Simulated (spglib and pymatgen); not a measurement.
**NaLa(WO4)2: one structure**

```cif
data_La2Na2O16W4
_chemical_formula_sum 'Na2 La2 W4 O16'
_space_group_name_H-M_alt 'I-4'
_space_group_IT_number 82
_space_group_name_Hall 'I -4'
_cell_length_a 5.36329
_cell_length_b 5.36329
_cell_length_c 11.53581
_cell_angle_alpha 90.000
_cell_angle_beta 90.000
_cell_angle_gamma 90.000
loop_
_atom_site_label
_atom_site_type_symbol
_atom_site_symmetry_multiplicity
_atom_site_Wyckoff_symbol
_atom_site_fract_x
_atom_site_fract_y
_atom_site_fract_z
_atom_site_occupancy
Na1 Na 2 a 0.00000 0.00000 0.00000 1
La1 La 2 d 0.50000 0.00000 0.25000 1
W1 W 2 c 0.00000 0.50000 0.25000 1
W2 W 2 b 0.00000 0.00000 0.50000 1
O1 O 8 g 0.23806 0.34849 0.33408 1
O2 O 8 g 0.35329 0.26470 0.08729 1
```

### Question
With the formal charges Na +1, La +3, W +6, O -2, give the electrostatic site potentials and the Ewald energy per formula unit.

### Answer
Ewald energy -614.29 eV per NaLa(WO4)2 (-59270 kJ/mol). Potentials: Na (2a) -17.68 V, La (2d) -30.27 V, W (2c) -58.75 V, W (2b) -59.28 V, O (8g at 0.238, 0.348, 0.334) 25.78 V, O (8g at 0.353, 0.265, 0.087) 25.71 V (zero of potential: the cell average). This is the point-charge term alone, without repulsion, polarisation or covalency.

Coordinates from mp-1220735 of the Materials Project (computed, not measured). Worked out with spglib and pymatgen to 0.01 Å.
